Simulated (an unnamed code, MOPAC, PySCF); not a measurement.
Constitutional and geometric isomers with formula CH5BSi. Isolated molecules, 0 K electronic values unless said otherwise. One relaxed conformer stands for each flexible species; it need not be the lowest. Strings in code marks are SMILES.

Quantity: electronic energy of isomers of CH5BSi relative to `[H]/B=C\[SiH3]`, in eV. The restricted reference of `B=[SiH]C`, `BC=[SiH2]`, `B[SiH]=C` and `CB=[SiH2]` is unstable towards unrestricted orbitals. Semi-empirical values (MOPAC) are differences of heats of formation.

Level 1: frozen-core CCSD(T)/6-31g // B3LYP-D3(BJ)/def2-TZVP (unnamed code)
Level 2: frozen-core CCSD(T)/cc-pVDZ // B3LYP-D3(BJ)/def2-TZVP (unnamed code)
Level 3: HF/3-21G // B3LYP-D3(BJ)/def2-TZVP (PySCF)
Level 4: PM6 // B3LYP-D3(BJ)/def2-TZVP (MOPAC)

| species | level 1 | level 2 | level 3 | level 4 |
|---|---|---|---|---|
| `BC=[SiH2]` | [?] | [?] | [?] | 0.73 |
| `B=[SiH]C` | 0.74 | 1.13 | 0.93 | 3.50 |
| `CB=[SiH2]` | [?] | 0.66 | [?] | 2.70 |
| `B1C[SiH2]1` | 0.321 | 0.358 | 0.75 | 2.02 |
| `B[SiH]=C` | 0.096 | 0.52 | 0.61 | 2.84 |

### Question
Some entries are withheld; supply them.

### Answer

- `BC=[SiH2]`, level 1: -0.220
- `BC=[SiH2]`, level 2: -0.042
- `BC=[SiH2]`, level 3: 0.018
- `CB=[SiH2]`, level 1: 0.299
- `CB=[SiH2]`, level 3: 0.66
